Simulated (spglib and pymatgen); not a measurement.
**BaCuP2O7: one structure**

```yaml
crystal:
  lattice:
    - [5.27707, 0.00000, 0.00000]
    - [-0.72179, 7.63348, 0.00000]
    - [-0.22406, -1.83592, 7.45465]
  atoms:
    - { symbol: Ba, position: [0.19320, 0.77690, 0.92890] }
    - { symbol: Ba, position: [0.80680, 0.22310, 0.07110] }
    - { symbol: Cu, position: [0.81970, 0.35600, 0.59700] }
    - { symbol: Cu, position: [0.18030, 0.64400, 0.40300] }
    - { symbol: P, position: [0.71320, 0.80810, 0.60040] }
    - { symbol: P, position: [0.28680, 0.19190, 0.39960] }
    - { symbol: P, position: [0.68900, 0.73380, 0.21950] }
    - { symbol: P, position: [0.31100, 0.26620, 0.78050] }
    - { symbol: O, position: [0.90730, 0.66420, 0.58430] }
    - { symbol: O, position: [0.09270, 0.33580, 0.41570] }
    - { symbol: O, position: [0.78700, 0.96760, 0.75480] }
    - { symbol: O, position: [0.21300, 0.03240, 0.24520] }
    - { symbol: O, position: [0.43670, 0.72250, 0.60450] }
    - { symbol: O, position: [0.56330, 0.27750, 0.39550] }
    - { symbol: O, position: [0.72840, 0.87570, 0.41430] }
    - { symbol: O, position: [0.27160, 0.12430, 0.58570] }
    - { symbol: O, position: [0.57400, 0.37560, 0.78830] }
    - { symbol: O, position: [0.42600, 0.62440, 0.21170] }
    - { symbol: O, position: [0.29870, 0.15780, 0.92280] }
    - { symbol: O, position: [0.70130, 0.84220, 0.07720] }
    - { symbol: O, position: [0.09030, 0.38870, 0.79510] }
    - { symbol: O, position: [0.90970, 0.61130, 0.20490] }
```

Convert this structure to an XYZ file.


```xyz
22
Lattice="5.2771 0.0000 0.0000 -0.7218 7.6335 0.0000 -0.2241 -1.8359 7.4547" Properties=species:S:1:pos:R:3 pbc="T T T"
Ba     0.2506     4.2251     6.9246
Ba     4.0806     1.5725     0.5300
Cu     3.9349     1.6215     4.4504
Cu     0.3963     4.1761     3.0042
P      3.0458     5.0663     4.4758
P      1.2854     0.7312     2.9789
P      3.0571     5.1985     1.6363
P      1.2741     0.5991     5.8184
O      4.1776     3.9974     4.3558
O      0.1537     1.8001     3.0989
O      3.2855     6.0004     5.6268
O      1.0457    -0.2028     1.8279
O      1.6476     4.4054     4.5063
O      2.6837     1.3922     2.9483
O      3.1189     5.9240     3.0885
O      1.2123    -0.1265     4.3662
O      2.5813     1.4199     5.8765
O      1.7499     4.3777     1.5782
O      1.2556    -0.4896     6.8792
O      3.0756     6.2872     0.5755
O      0.0178     1.5074     5.9272
O      4.3134     4.2902     1.5275
```

The structure is the DFT-relaxed one (GGA, GGA+U or r2SCAN) of Materials Project entry mp-8851. Analysis: spglib and pymatgen, 0.01 Å.
